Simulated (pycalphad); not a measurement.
**Phase fractions of Al-4.7Cr (at.%)**

All values are pycalphad results on the COST 507 light-alloy database (1999) (1 atm), not direct measurements. These are 1990s assessments: newer ones move some temperatures and phases. Phase fractions are per mole of atoms. Kinetics are ignored, which matters at the lower temperatures.

```csv
T (°C),liquid,AL11CR2,AL13CR2,fcc
927,1.000,-,-,-
877,0.888,0.112,-,-
827,0.793,0.207,-,-
777,0.744,0.256,-,-
727,0.672,-,0.328,-
677,0.657,-,0.343,-
627,-,-,0.339,0.661
577,-,-,0.343,0.657
527,-,-,0.347,0.653
477,-,-,0.349,0.651
427,-,-,0.350,0.650
377,-,-,0.351,0.649
327,-,-,0.352,0.648
277,-,-,0.352,0.648
227,-,-,0.352,0.648
```

Database names, with the compositions (at.%) that they take in these runs: AL11CR2: Al 85 Cr 15; AL13CR2: Al 87 Cr 13.
